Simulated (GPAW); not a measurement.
# Azulenedithiol between two Al chains: converging a transmission

Aim: the cheapest settings that leave the conductance of azulenedithiol between two Al chains unchanged.

Method: GPAW LCAO, PAW setups; Landauer transmission from Green's functions with principal layers (ASE), zero bias, in GPAW 26.7.0.

### Step 1. Starting point

The cell holds 30 atoms: 12 Al, 2 S, 10 C and 6 H. Cell: a = 14.857 Å, b = 9.000 Å, c = 38.154 Å, α = 90.0°, β = 90.0°, γ = 90.0°. Regions: left lead, 6 atoms (6 Al); channel, 18 atoms (2 S, 10 C and 6 H); right lead, 6 atoms (6 Al). Vacuum lies along a and b. The structure is stacked along c, and the current runs across the ab planes.

### Step 2. The reference run

All settings start at ordinary values; they are then varied in turn, with meshes following the cell where its length changes.

run.py

```python
import json
import numpy as np
from ase import Atoms
from ase.transport.calculators import TransportCalculator
from gpaw import GPAW, FermiDirac
from gpaw.lcao.tools import get_lcao_hamiltonian
from scipy.linalg import eigh

# The junction with lead layers at both ends, along the third cell vector
device = Atoms(
    ['Al', 'Al', 'Al', 'Al', 'Al', 'Al', 'S', 'C', 'H', 'H', 'C', 'C', 'C', 'C', 'H', 'H', 'C', 'C', 'C', 'C', 'C', 'H', 'H', 'S', 'Al', 'Al', 'Al', 'Al', 'Al', 'Al'],
    positions=[
        [7.42838, 4.50000, 1.20000],
        [7.42838, 4.50000, 3.60000],
        [7.42838, 4.50000, 6.00000],
        [7.42838, 4.50000, 8.40000],
        [7.42838, 4.50000, 10.80000],
        [7.42838, 4.50000, 13.20000],
        [5.84340, 4.50010, 14.72573],
        [5.80199, 4.50013, 16.43058],
        [3.67260, 4.50016, 16.85444],
        [7.98937, 4.50013, 16.91706],
        [4.69710, 4.50016, 17.18901],
        [6.97491, 4.50014, 17.28491],
        [5.14405, 4.50019, 18.57050],
        [6.60042, 4.50018, 18.58102],
        [8.57109, 4.50021, 19.42943],
        [3.25000, 4.50021, 19.44718],
        [4.32460, 4.50021, 19.62739],
        [7.51353, 4.50021, 19.68886],
        [7.19636, 4.50024, 20.99233],
        [4.68089, 4.50023, 21.03102],
        [5.88751, 4.50024, 21.63027],
        [3.79379, 4.50024, 21.66780],
        [8.04892, 4.50027, 21.67029],
        [5.87959, 4.50026, 23.39161],
        [7.42838, 4.50000, 24.95406],
        [7.42838, 4.50000, 27.35406],
        [7.42838, 4.50000, 29.75406],
        [7.42838, 4.50000, 32.15406],
        [7.42838, 4.50000, 34.55406],
        [7.42838, 4.50000, 36.95406]],
    cell=[[14.85675, 0.0, 0.0], [0.0, 9.0, 0.0], [0.0, 0.0, 38.15406]],
    pbc=True)

# One principal layer of the lead: the first 4 atoms of the device
lead = Atoms(
    ['Al', 'Al', 'Al', 'Al'],
    positions=[
        [7.42838, 4.50000, 1.20000],
        [7.42838, 4.50000, 3.60000],
        [7.42838, 4.50000, 6.00000],
        [7.42838, 4.50000, 8.40000]],
    cell=[[14.85675, 0.0, 0.0], [0.0, 9.0, 0.0], [0.0, 0.0, 9.6]],
    pbc=True)

settings = dict(mode='lcao', basis='dzp', xc='LDA', h=0.2,
                occupations=FermiDirac(0.1), maxiter=250,
                mixer=dict(beta=0.1, nmaxold=8, weight=100.0),
                convergence=dict(density=0.0001))
energies = np.arange(-2, 2 + 1e-9, 0.05)
eta = 0.0001
n1, n2 = 1, 1
# k and -k transmit alike, so half of the mesh across the current serves
mesh = [(i, j) for i in range(n1) for j in range(n2) if (i, j) <= (-i % n1, -j % n2)]
weights = np.array([1 if (i, j) == (-i % n1, -j % n2) else 2 for i, j in mesh]) / (n1 * n2)

# [... helper functions left out ...]
fermi_lead = ground_state(lead, (1, 1, 12), 'lead.txt')
fermi_device = ground_state(device, (1, 1, 2), 'device.txt')
# [... loop over the mesh left out, but for ...]
        # Shift the lead onto the potential of the device's first layer
        shift = ((H[:, 0, 0] - H0[:, 0, 0]) / S0[0, 0]).real.mean()
# [...]
kT = 8.617333e-5 * 500
bias = [0.1, 0.2, 0.5, 1.0, 1.5, 2.0]
# [... integrals and printing left out ...]
```

Command:

```console
$ OMP_NUM_THREADS=1 OPENBLAS_NUM_THREADS=2 python run.py
```

What it wrote:

```text
basis functions: device 342, principal layer 52
Fermi level: lead -3.6714 eV, device -3.4565 eV; lead shifted by -0.0022 eV
largest coupling past the next layer 1.26e-15 eV, largest misfit of the first layer 0.042 eV
  E-E_F (eV)   T (one spin)  channels
    -2.000    6.1679e-04    1.0000
    -1.950    5.1979e-04    1.0000
    -1.900    4.3758e-04    1.0000
    -1.850    3.6747e-04    1.0000
    -1.800    3.0735e-04    1.0000
    -1.750    2.5552e-04    1.0000
    -1.700    2.1063e-04    1.0000
    -1.650    1.7158e-04    1.0000
    -1.600    1.3745e-04    1.0000
    -1.550    1.0752e-04    1.0000
    -1.500    8.1145e-05    1.0000
    -1.450    5.7856e-05    1.0000
    -1.400    3.7173e-05    1.0000
    -1.350    1.8746e-05    1.0000
    -1.300    2.2714e-06    1.0000
    -1.250    2.7606e-12    0.0000
[...]
1.650    1.3004e-01    3.0000
     1.700    1.1302e-01    3.0000
     1.750    9.9994e-02    3.0000
     1.800    9.2416e-02    3.0000
     1.850    2.9417e-02    3.0000
     1.900    6.1161e-02    3.0000
     1.950    5.7046e-02    3.0000
     2.000    5.2213e-02    3.0000
conductance at 500 K: 0.1127 G0 a cell; thermopower -17.56 uV/K
current from the zero-bias T(E) at 0.1 V: 0.87008 uA
current from the zero-bias T(E) at 0.2 V: 1.7222 uA
current from the zero-bias T(E) at 0.5 V: 4.0577 uA
current from the zero-bias T(E) at 1.0 V: 7.3917 uA
current from the zero-bias T(E) at 1.5 V: 12.429 uA
current from the zero-bias T(E) at 2.0 V: 23.909 uA
```

The job ended after 3.9 min (2 threads of Intel Xeon Platinum 8259CL at 2.50GHz (Skylake/Cascade Lake), shared host; peak memory 1.8 GiB).

This step gave:

- conductance: 0.1127 G₀
- thermopower: -17.56 μV/K
- largest coupling past the next principal layer: 1.26e-15 eV
- largest misfit of the first principal layer: 0.04152 eV
- shift that aligns the lead: -0.002173 eV
- basis functions of the junction: 342
- basis functions of a principal layer: 52
- transmission at the Fermi level (one spin): 0.1162
- open channels of the lead at the Fermi level (one spin): 2

One spin. The transmission, zone mean by energy, zero at the Fermi level:

energy (eV), transmission, zone mean and a bar:
```
    -2.00      0.001 
    -1.85      0.000 
    -1.70      0.000 
    -1.60      0.000 
    -1.45      0.000 
    -1.30      0.000 
    -1.15      0.000 
    -1.05      0.000 
    -0.90      0.000 
    -0.75      0.000 
    -0.60      0.000 
    -0.50      0.000 
    -0.35      0.023 #
    -0.20      0.065 ##
    -0.05      0.107 ###
     0.00      0.116 ####
     0.05      0.122 ####
     0.20      0.130 ####
     0.35      0.143 ####
     0.50      0.178 ######
     0.60      0.223 #######
     0.75      0.355 ###########
     0.90      0.630 ####################
     1.05      0.961 ##############################
     1.10      0.965 ##############################
     1.15      0.887 ############################
     1.30      0.498 ###############
     1.45      0.261 ########
     1.60      0.152 #####
     1.70      0.113 ####
     1.85      0.029 #
     2.00      0.052 ##
```

Crossings of the lead's bands, unfolded to its shortest repeat. Table of open channels, zone mean by energy, zero at the Fermi level:

```tsv
energy (eV)	open channels, zone mean
-2.000	1
-1.800	1
-1.600	1
-1.400	1
-1.200	0
-1.000	0
-0.800	0
-0.600	0
-0.400	2
-0.200	2
0.000	2
0.200	2
0.400	2
0.600	2
0.800	2
1.000	3
1.200	3
1.400	3
1.600	3
1.800	3
2.000	3
```

Not self-consistent under bias; the bias window is split evenly. Current through one cell, from the zero-bias transmission against bias:

```tsv
bias (V)	current through one cell, from the zero-bias transmission (μA)
0.100	0.870
0.200	1.72
0.500	4.06
1.000	7.39
1.500	12.4
2.000	23.9
```

Couplings past the next layer reach 1.3e-15 eV, small enough to drop; the matrix elements of the cell's first layer differ from the bulk lead's by up to 0.042 eV. That layer keeps its own values in the calculation, and only beyond it is the lead taken as perfect. The Fermi levels of lead and junction count from different zeros of potential, one for each periodic cell; with both set to zero, the small remaining shift is what aligns them. By hand: G = 0.1127 × 77.48 μS = 8.73 μS, a resistance of 115 kΩ; at 0.1 V a linear junction would pass 0.873 μA, and the integral over the bias window gives 0.870 μA. Mott's formula, S = -(π²/3)(k_B²T/e) d ln T/dE, has the prefactor 12.2 μV/K·eV at 500 K; T = 0.1069 at -0.05 eV and 0.1224 at 0.05 eV give a slope of 1.36 per eV and S = -16.6 μV/K, beside -17.6 μV/K from the thermal integral, which interpolates the same grid.

### Step 3. Density threshold: conv = 0.1

The Hamiltonian is taken from the last density. The density threshold is one of the tests that end the cycle; the energy must settle too, so a loose value may not be the test that decides.

run.py: that of step 2 with these lines changed.

```diff
@@ -59,3 +59,3 @@
                 mixer=dict(beta=0.1, nmaxold=8, weight=100.0),
-                convergence=dict(density=0.0001))
+                convergence=dict(density=0.1))
 energies = np.arange(-2, 2 + 1e-9, 0.05)
```

What it wrote:

```text
basis functions: device 342, principal layer 52
Fermi level: lead -3.6733 eV, device -3.4554 eV; lead shifted by -0.0101 eV
largest coupling past the next layer 1.26e-15 eV, largest misfit of the first layer 0.056 eV
  E-E_F (eV)   T (one spin)  channels
    -2.000    6.2475e-04    1.0000
    -1.950    5.2776e-04    1.0000
    -1.900    4.4545e-04    1.0000
    -1.850    3.7510e-04    1.0000
    -1.800    3.1458e-04    1.0000
    -1.750    2.6221e-04    1.0000
    -1.700    2.1664e-04    1.0000
    -1.650    1.7678e-04    1.0000
    -1.600    1.4174e-04    1.0000
    -1.550    1.1079e-04    1.0000
    -1.500    8.3329e-05    1.0000
    -1.450    5.8881e-05    1.0000
    -1.400    3.7002e-05    1.0000
    -1.350    1.7353e-05    1.0000
    -1.300    6.0777e-10    0.0000
    -1.250    2.0728e-12    0.0000
[...]
1.650    1.3048e-01    3.0000
     1.700    1.1337e-01    3.0000
     1.750    1.0028e-01    3.0000
     1.800    9.2858e-02    3.0000
     1.850    3.9678e-02    3.0000
     1.900    6.1583e-02    3.0000
     1.950    5.7259e-02    3.0000
     2.000    5.2365e-02    3.0000
conductance at 500 K: 0.11085 G0 a cell; thermopower -17.32 uV/K
current from the zero-bias T(E) at 0.1 V: 0.85627 uA
current from the zero-bias T(E) at 0.2 V: 1.6973 uA
current from the zero-bias T(E) at 0.5 V: 4.0195 uA
current from the zero-bias T(E) at 1.0 V: 7.3659 uA
current from the zero-bias T(E) at 1.5 V: 12.409 uA
current from the zero-bias T(E) at 2.0 V: 23.885 uA
```

Wall time 2.4 min (2 threads); peak memory 1.8 GiB.

Numbers from this step:

```yaml
conductance: 0.1109 G₀
thermopower: -17.32 μV/K
largest_misfit_of_the_first_principal_layer: 0.05569 eV
shift_that_aligns_the_lead: -0.01012 eV
transmission_at_the_fermi_level_one_spin: 0.1138
```

One spin. Transmission, zone mean against energy, zero at the Fermi level:

```tsv
energy (eV)	transmission, zone mean
-2.00	6.2e-4
-1.90	4.5e-4
-1.80	3.1e-4
-1.70	2.2e-4
-1.55	1.1e-4
-1.45	5.9e-5
-1.35	1.7e-5
-1.25	2.1e-12
-1.15	0
-1.05	0
-0.90	0
-0.80	0
-0.70	0
-0.60	0
-0.50	0
-0.40	0.00272
-0.25	0.0501
-0.15	0.0805
-0.05	0.105
0.00	0.114
0.05	0.120
0.15	0.127
0.25	0.133
0.40	0.152
0.50	0.179
0.60	0.224
0.70	0.300
0.80	0.426
0.90	0.630
1.05	0.961
1.10	0.965
1.15	0.886
1.25	0.621
1.35	0.399
1.45	0.262
1.55	0.180
1.70	0.113
1.80	0.0929
1.90	0.0616
2.00	0.0524
```

Crossings of the lead's bands, unfolded to its shortest repeat. Table of open channels, zone mean by energy, zero at the Fermi level:

```tsv
energy (eV)	open channels, zone mean
-2.00	1
-1.90	1
-1.80	1
-1.70	1
-1.55	1
-1.45	1
-1.35	1
-1.25	0
-1.15	0
-1.05	0
-0.90	0
-0.80	0
-0.70	0
-0.60	0
-0.50	0
-0.40	2
-0.25	2
-0.15	2
-0.05	2
0.00	2
0.05	2
0.15	2
0.25	2
0.40	2
0.50	2
0.60	2
0.70	2
0.80	2
0.90	3
1.05	3
1.15	3
1.25	3
1.35	3
1.45	3
1.55	3
1.70	3
1.80	3
1.90	3
2.00	3
```

Not self-consistent under bias; the bias window is split evenly. Current through one cell, from the zero-bias transmission against bias:

```tsv
bias (V)	current through one cell, from the zero-bias transmission (μA)
0.100	0.856
0.200	1.70
0.500	4.02
1.000	7.37
1.500	12.4
2.000	23.9
```

The conductance, 0.111 G₀, lies 1.6 % below that of the base run.

### Step 4. Varying the density threshold: conv = 0.01

run.py: that of step 3 with these lines changed.

```diff
@@ -59,3 +59,3 @@
                 mixer=dict(beta=0.1, nmaxold=8, weight=100.0),
-                convergence=dict(density=0.1))
+                convergence=dict(density=0.01))
 energies = np.arange(-2, 2 + 1e-9, 0.05)
```

What it wrote:

```text
basis functions: device 342, principal layer 52
Fermi level: lead -3.6733 eV, device -3.4554 eV; lead shifted by -0.0101 eV
largest coupling past the next layer 1.26e-15 eV, largest misfit of the first layer 0.056 eV
  E-E_F (eV)   T (one spin)  channels
    -2.000    6.2475e-04    1.0000
    -1.950    5.2776e-04    1.0000
    -1.900    4.4545e-04    1.0000
    -1.850    3.7510e-04    1.0000
    -1.800    3.1458e-04    1.0000
    -1.750    2.6221e-04    1.0000
    -1.700    2.1664e-04    1.0000
    -1.650    1.7678e-04    1.0000
    -1.600    1.4174e-04    1.0000
    -1.550    1.1079e-04    1.0000
    -1.500    8.3329e-05    1.0000
    -1.450    5.8881e-05    1.0000
    -1.400    3.7002e-05    1.0000
    -1.350    1.7353e-05    1.0000
    -1.300    6.0777e-10    0.0000
    -1.250    2.0728e-12    0.0000
[...]
1.650    1.3048e-01    3.0000
     1.700    1.1337e-01    3.0000
     1.750    1.0028e-01    3.0000
     1.800    9.2858e-02    3.0000
     1.850    3.9678e-02    3.0000
     1.900    6.1583e-02    3.0000
     1.950    5.7259e-02    3.0000
     2.000    5.2365e-02    3.0000
conductance at 500 K: 0.11085 G0 a cell; thermopower -17.32 uV/K
current from the zero-bias T(E) at 0.1 V: 0.85627 uA
current from the zero-bias T(E) at 0.2 V: 1.6973 uA
current from the zero-bias T(E) at 0.5 V: 4.0195 uA
current from the zero-bias T(E) at 1.0 V: 7.3659 uA
current from the zero-bias T(E) at 1.5 V: 12.409 uA
current from the zero-bias T(E) at 2.0 V: 23.885 uA
```

Run time: 2.2 min. Hardware: 2 threads; peak memory 1.8 GiB.

One spin. Table of transmission, zone mean by energy, zero at the Fermi level:

```tsv
energy (eV)	transmission, zone mean
-2.000	6.2e-4
-1.800	3.1e-4
-1.600	1.4e-4
-1.400	3.7e-5
-1.200	0
-1.000	0
-0.800	0
-0.600	0
-0.400	0.00272
-0.200	0.0656
0.000	0.114
0.200	0.130
0.400	0.152
0.600	0.224
0.800	0.426
1.000	0.880
1.100	0.965
1.200	0.759
1.400	0.321
1.600	0.152
1.800	0.0929
2.000	0.0524
```

Crossings of the lead's bands, unfolded to its shortest repeat. The open channels, zone mean by energy, zero at the Fermi level:

(Unchanged from step 3.)

Not self-consistent under bias; the bias window is split evenly. Current through one cell, from the zero-bias transmission against bias:

```tsv
bias (V)	current through one cell, from the zero-bias transmission (μA)
0.100	0.856
0.200	1.70
0.500	4.02
1.000	7.37
1.500	12.4
2.000	23.9
```

The conductance, 0.111 G₀, lies 1.6 % below that of the base run.

### Step 5. Varying the density threshold: conv = 0.001

run.py: that of step 4 with these lines changed.

```diff
@@ -59,3 +59,3 @@
                 mixer=dict(beta=0.1, nmaxold=8, weight=100.0),
-                convergence=dict(density=0.01))
+                convergence=dict(density=0.001))
 energies = np.arange(-2, 2 + 1e-9, 0.05)
```

What it wrote:

```text
basis functions: device 342, principal layer 52
Fermi level: lead -3.6720 eV, device -3.4570 eV; lead shifted by -0.0052 eV
largest coupling past the next layer 1.37e-15 eV, largest misfit of the first layer 0.042 eV
  E-E_F (eV)   T (one spin)  channels
    -2.000    6.1782e-04    1.0000
    -1.950    5.2085e-04    1.0000
    -1.900    4.3867e-04    1.0000
[...]
1.950    5.7036e-02    3.0000
     2.000    5.2241e-02    3.0000
conductance at 500 K: 0.11309 G0 a cell; thermopower -18.27 uV/K
current from the zero-bias T(E) at 0.1 V: 0.87316 uA
current from the zero-bias T(E) at 0.2 V: 1.7287 uA
current from the zero-bias T(E) at 0.5 V: 4.0767 uA
current from the zero-bias T(E) at 1.0 V: 7.4229 uA
current from the zero-bias T(E) at 1.5 V: 12.461 uA
current from the zero-bias T(E) at 2.0 V: 23.978 uA
```

The job ended after 2.7 min (2 threads; peak memory 1.8 GiB).

The conductance, 0.113 G₀, lies 0.3 % above that of the base run.

### Step 6. Density threshold: conv = 1e-06

run.py: that of step 5 with these lines changed.

```diff
@@ -59,3 +59,3 @@
                 mixer=dict(beta=0.1, nmaxold=8, weight=100.0),
-                convergence=dict(density=0.001))
+                convergence=dict(density=1e-06))
 energies = np.arange(-2, 2 + 1e-9, 0.05)
```

What it wrote:

```text
basis functions: device 342, principal layer 52
Fermi level: lead -3.6714 eV, device -3.4565 eV; lead shifted by -0.0021 eV
largest coupling past the next layer 1.17e-15 eV, largest misfit of the first layer 0.042 eV
  E-E_F (eV)   T (one spin)  channels
    -2.000    6.1672e-04    1.0000
    -1.950    5.1971e-04    1.0000
    -1.900    4.3750e-04    1.0000
[...]
1.950    5.7042e-02    3.0000
     2.000    5.2208e-02    3.0000
conductance at 500 K: 0.1127 G0 a cell; thermopower -17.54 uV/K
current from the zero-bias T(E) at 0.1 V: 0.8701 uA
current from the zero-bias T(E) at 0.2 V: 1.7223 uA
current from the zero-bias T(E) at 0.5 V: 4.0575 uA
current from the zero-bias T(E) at 1.0 V: 7.3898 uA
current from the zero-bias T(E) at 1.5 V: 12.428 uA
current from the zero-bias T(E) at 2.0 V: 23.908 uA
```

Elapsed: 5.3 min, on 2 threads; peak memory 1.8 GiB.

One spin. Transmission, zone mean against energy, zero at the Fermi level:

```tsv
energy (eV)	transmission, zone mean
-2.000	6.2e-4
-1.800	3.1e-4
-1.600	1.4e-4
-1.400	3.7e-5
-1.200	0
-1.000	0
-0.800	0
-0.600	0
-0.400	4.5e-5
-0.200	0.0647
0.000	0.116
0.200	0.130
0.400	0.151
0.600	0.224
0.800	0.427
1.000	0.880
1.100	0.965
1.200	0.759
1.400	0.320
1.600	0.152
1.800	0.0924
2.000	0.0522
```

The conductance equals that of the base run to 0.2 %.

### Step 7. Convergence in the density threshold

The runs and the base run on one axis.

This step: convergence of the conductance (GPAW 26.7.0).

Conductance against log10 of the density threshold:

```tsv
log10 of the density threshold	conductance (G₀)
-6.00	0.113
-4.00	0.113
-3.00	0.113
-2.00	0.111
-1.00	0.111
```

(Continued in part 2 of 4.)

[Logs are printed without paths, hosts, clocks, repeated set-up lines and the standing remarks that a program may print on its own settings, such as how far it seeks lower states.]

[Hosts, paths, dates, database ids (printed as entryN), source tags and the programs' standing remarks are cut or masked in the printed files.]
